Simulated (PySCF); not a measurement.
Al(AsH2)(F)(OMe) (CH₅AlAsFO), SMILES [O](C)[Al]([AsH2])[F].

Coordinates come from a B3LYP-D3(BJ)/def2-SVP optimisation. The structure was generated by enumeration; whether it is a known compound was not checked. The values are those of a single conformer.

Two levels are set side by side: PBE/def2-TZVP (PySCF) and HF/def2-TZVP (PySCF). Same geometry, gas phase. Differences are taken from unrounded values.

| quantity | HF |
|---|---|
| orbital gap (eV) | 12.15 |
| highest occupied level (eV) | -9.97 |
| lowest empty level (eV) | 2.18 |
| dipole moment (D) | 1.28 |
| mean polarisability (bohr³) | 66.1 |

Task: What does PBE give, and how far is it from HF? (Estimate from the structure and the level; the computed values follow.)

Result: 
| quantity | PBE | PBE minus HF |
|---|---|---|
| orbital gap (eV) | 5.16 | -6.99 |
| highest occupied level (eV) | -6.62 | 3.36 |
| lowest empty level (eV) | -1.46 | -3.63 |
| dipole moment (D) | 1.15 | -0.13 |
| mean polarisability (bohr³) | 75.6 | 9.5 |

Without exact exchange PBE keeps part of each electron's self-repulsion, which lifts occupied levels and narrows the gap. PBE's more diffuse valence density responds more strongly to a field. Differences between two approximate levels are no errors against the true value.

Rough cost on one machine, each run with all the roots and properties that it gave: HF against PBE about 1/3.
